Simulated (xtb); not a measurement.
dichlorodifluoromethane (CCl2F2), SMILES FC(F)(Cl)Cl. All values are semi-empirical tight-binding results from xtb (GFN2-xTB unless named), good for trends rather than for accurate numbers. The structure is a stationary point at GFN2-xTB.

Optimised geometry:

Bonded distances (Å): F1–C2 1.330, C2–F3 1.330, C2–Cl4 1.773, C2–Cl5 1.773. Bond angles (°): F1–C2–F3 107.0, F1–C2–Cl4 109.6, F1–C2–Cl5 109.6, F3–C2–Cl4 109.6, F3–C2–Cl5 109.6, Cl4–C2–Cl5 111.3.

Computed properties:
The point group as xtb finds it is C2v, the orbital gap is 6.07 eV and the dipole moment comes out as 0.95 D. The zero-point energy comes out as 7.2 kcal/mol, the G − E(el) at 298.15 K (modified RRHO) comes out as -10.9 kcal/mol and the static polarisability (D4 model) is 45.2 bohr³. The solvation energy, GFN2-xTB/ALPB(water) comes out as 1.1 kcal/mol. The solvation energy, GFN2-xTB/ALPB(methanol) comes out as -0.7 kcal/mol.

Give the atomic charges and the Wiberg bond orders between heavy atoms. (Estimate from the structure and the level; the computed values follow.)

charges (e) F1 -0.15, C2 0.45, F3 -0.15, Cl4 -0.07, Cl5 -0.07. Bond orders F1–C2 1.00, C2–F3 1.00, C2–Cl4 0.95, C2–Cl5 0.95.
